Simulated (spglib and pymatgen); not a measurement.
```cif
data_Na3Se6Sm3
_chemical_formula_sum 'Na3 Sm3 Se6'
_space_group_name_H-M_alt 'R-3m :H'
_space_group_IT_number 166
_space_group_name_Hall '-R 3 2"'
_cell_length_a 4.21073
_cell_length_b 4.21073
_cell_length_c 20.80506
_cell_angle_alpha 90.000
_cell_angle_beta 90.000
_cell_angle_gamma 120.000
loop_
_atom_site_label
_atom_site_type_symbol
_atom_site_symmetry_multiplicity
_atom_site_Wyckoff_symbol
_atom_site_fract_x
_atom_site_fract_y
_atom_site_fract_z
_atom_site_occupancy
Na1 Na 3 a 0.00000 0.00000 0.00000 1
Sm1 Sm 3 b 0.00000 0.00000 0.50000 1
Se1 Se 6 c 0.00000 0.00000 0.24530 1
```

Question: Treat the ions as point charges Na +1, Sm +3, Se -2: what are the Madelung potentials and the lattice sum per formula unit?

Answer: Ewald energy -73.20 eV per NaSmSe2 (-7063 kJ/mol). Potentials: Na (3a) -11.87 V, Sm (3b) -21.87 V, Se (6c) 17.24 V (zero of potential: the cell average). This is the point-charge term alone, without repulsion, polarisation or covalency.

The structure is the DFT-relaxed one (GGA, GGA+U or r2SCAN) of Materials Project entry mp-999450. Analysis: spglib and pymatgen, 0.01 Å.
